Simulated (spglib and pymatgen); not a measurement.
The cell below is in an arbitrary setting: basis, origin, orientation and order of atoms are not standard.

```cif
data_Si6W10
_chemical_formula_sum 'Si6 W10'
_space_group_name_H-M_alt 'P 1'
_space_group_IT_number 1
_cell_length_a 7.24432
_cell_length_b 9.63090
_cell_length_c 7.24432
_cell_angle_alpha 48.339
_cell_angle_beta 39.878
_cell_angle_gamma 48.339
loop_
_space_group_symop_operation_xyz
  'x, y, z'
loop_
_atom_site_label
_atom_site_type_symbol
_atom_site_fract_x
_atom_site_fract_y
_atom_site_fract_z
_atom_site_occupancy
Si1 Si 0.80997 0.68599 0.96551 1
Si2 Si 0.97443 0.02153 0.12997 1
Si3 Si 0.30997 0.35045 0.46551 1
Si4 Si 0.89220 0.18599 0.54774 1
Si5 Si 0.47443 0.68599 0.62997 1
Si6 Si 0.39220 0.18599 0.04774 1
W1 W 0.39220 0.68599 0.04774 1
W2 W 0.89220 0.68599 0.54774 1
W3 W 0.06629 0.48525 0.22183 1
W4 W 0.86555 0.88673 0.02109 1
W5 W 0.56629 0.03855 0.72183 1
W6 W 0.71811 0.33343 0.87365 1
W7 W 0.91885 0.33343 0.07439 1
W8 W 0.36555 0.03855 0.52109 1
W9 W 0.21811 0.88673 0.37365 1
W10 W 0.41885 0.48525 0.57439 1
```

### Question
What is the symmetry of this crystal? Give space group, standard cell and sites.

### Answer
Tetragonal, point group 4/mmm, Pearson symbol tI32; the primitive cell holds 16 atoms. Sites, in one of the equivalent choices of origin:

Space group I4/mcm (No. 140); a = 9.6309 Å, b = 9.6309 Å, c = 4.9409 Å, α = 90.00°, β = 90.00°, γ = 90.00°

```tsv
atom	site	symmetry	x	y	z
Si	4a	422	0.0000	0.0000	0.2500
Si	8h	m.2m	0.1678	0.3322	0.0000
W	16k	m..	0.2233	0.0759	0.0000
W	4b	-42m	0.0000	0.5000	0.2500
```

The structure is the DFT-relaxed one (GGA, GGA+U or r2SCAN) of Materials Project entry mp-31219. By spglib and pymatgen, symprec 0.01 Å.
